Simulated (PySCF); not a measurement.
Gas-phase reaction: ZnCH3 + CH + 2 HCl = Zn + 2 CH3Cl

Energies from PySCF, thermal terms from the rigid-rotor harmonic-oscillator model, ideal gas at 1 bar. † marks an energy on the PBE0/def2-TZVP geometry and frequencies; other levels use their own. Open shells (unrestricted): ZnCH3 (multiplicity 2), CH (multiplicity 2); the rest are closed-shell singlets. Spin-orbit splitting is ignored; it lowers the true energy and changes the entropy of CH. Zn: all electrons, no relativistic terms. ZnCH3: computed as isolated molecules; such fragments, hydroxides, amides, oligomers or adducts are transient or little studied in the gas. Warning, spin contamination: CH (PBE/def2-SVP, PBE/def2-TZVP†, PBE0/def2-QZVP†, PBE0/def2-SVP†, PBE0/def2-TZVP, r2SCAN/def2-TZVP†).

| level | ΔH°(298 K), kJ |
|---|---|
| PBE/def2-SVP | … |
| PBE/def2-TZVP† | … |
| PBE0/def2-QZVP† | -665 |
| PBE0/def2-SVP† | … |
| PBE0/def2-TZVP | -674 |
| r2SCAN/def2-TZVP† | -650 |

Q: Complete the blanks.

A: 
- PBE/def2-SVP, ΔH°(298 K), kJ: -683
- PBE/def2-TZVP†, ΔH°(298 K), kJ: -685
- PBE0/def2-SVP†, ΔH°(298 K), kJ: -672
